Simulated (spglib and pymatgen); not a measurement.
Space group P6₃ (No. 173); a = b = 7.493 Å, c = 6.142 Å, α = β = 90.00°, γ = 120.00°

```tsv
atom	site	symmetry	x	y	z
Fe	2a	3..	0.0000	0.0000	0.0106
H	2b	3..	0.3333	0.6667	0.0693
H	6c	1	0.2004	0.6661	0.2891
Br	6c	1	0.3242	0.2035	0.2627
N	2b	3..	0.3333	0.6667	0.2380
```

**Question.** List the spots of the zero-order Laue zone for the beam along [1 -1 0].

**Answer.** one of each Friedel pair, out to 0.84 1/Å (kinematic intensities, thin crystal, no double diffraction; above 0.5 % of the strongest):

```
hkl     g (1/Å)  d (Å)  I (%)
------  -------  -----  -----
110       0.267  3.747    1.6
111       0.313  3.199     17
1 1 -1    0.313  3.199     17
002       0.326  3.071    100
112       0.421  2.375     24
1 1 -2    0.421  2.375     24
220       0.534  1.873     74
113       0.557  1.797    6.5
1 1 -3    0.557  1.797    6.5
222       0.625  1.599     12
2 2 -2    0.625  1.599     12
004       0.651  1.535     78
331       0.817  1.224     15
3 3 -1    0.817  1.224     15
224       0.842  1.188     25
2 2 -4    0.842  1.188     25
```

Coordinates from mp-865922 of the Materials Project (computed, not measured). Analysis: spglib and pymatgen, 0.01 Å.
